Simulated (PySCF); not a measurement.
Gas-phase reaction: 3 Ge3H8 + GeF4 ⇌ 6 GeH2 + 4 GeH3F

Method: PySCF energies plus ideal-gas RRHO corrections (1 bar). † marks an energy on the PBE0/def2-TZVP geometry and frequencies; other levels use their own. All species are closed-shell singlets. Ge: all electrons, no relativistic terms. GeH2: computed as isolated molecules; such fragments, hydroxides, amides, oligomers or adducts are transient or little studied in the gas.

HF/def2-TZVP† gives ΔH°(298 K) = 977 kJ.

Problem. What do PBE0/def2-TZVP, ωB97X-V/def2-TZVP†, PBE0/def2-QZVP† give?

Solution. PBE0/def2-TZVP: 1212 kJ; ωB97X-V/def2-TZVP†: 1202 kJ; PBE0/def2-QZVP†: 1204 kJ. For scale, ΔH°(298 K) is 977 kJ at this level, 1126 kJ at ωB97M-V/def2-TZVP†, and runs from 933 to 1414 kJ over the 18 levels computed.
